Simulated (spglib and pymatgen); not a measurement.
**ScOs₂ in P6₃/mmc**

Space group P6₃/mmc (No. 194); a = b = 5.177 Å, c = 8.597 Å, α = β = 90.00°, γ = 120.00°

| atom | site | symmetry | x | y | z |
|---|---|---|---|---|---|
| Sc | 4f | 3m. | 0.3333 | 0.6667 | 0.0670 |
| Os | 6h | mm2 | 0.3455 | 0.1728 | 0.2500 |
| Os | 2a | -3m. | 0.0000 | 0.0000 | 0.0000 |

In the conventional cell, repeated periodically, the Os atom at (0.3455, 0.1728, 0.2500) of the first cell is replaced by Y; no atom relaxes.

Question: Give the symmetry of the changed crystal and its independent sites.

Answer: Orthorhombic, point group mm2 (order 4, from 24), Pearson symbol oS24. Sites in one of the equivalent settings:

Space group Amm2 (No. 38); a = 8.5971 Å, b = 5.1768 Å, c = 8.9664 Å, α = β = γ = 90.00°

| atom | site | symmetry | x | y | z |
|---|---|---|---|---|---|
| Sc | 4c | .m. | 0.3170 | 0.0000 | 0.6667 |
| Sc | 4c | .m. | 0.1830 | 0.0000 | 0.3333 |
| Os | 4d | m.. | 0.0000 | 0.2591 | 0.0864 |
| Os | 4e | m.. | 0.5000 | 0.2409 | 0.4136 |
| Os | 2a | mm2 | 0.0000 | 0.0000 | 0.8272 |
| Y | 2b | mm2 | 0.5000 | 0.5000 | 0.6728 |
| Os | 4c | .m. | 0.2500 | 0.0000 | 0.0000 |

Structure: Materials Project mp-567612, relaxed with DFT. Analysis: spglib and pymatgen, 0.01 Å.
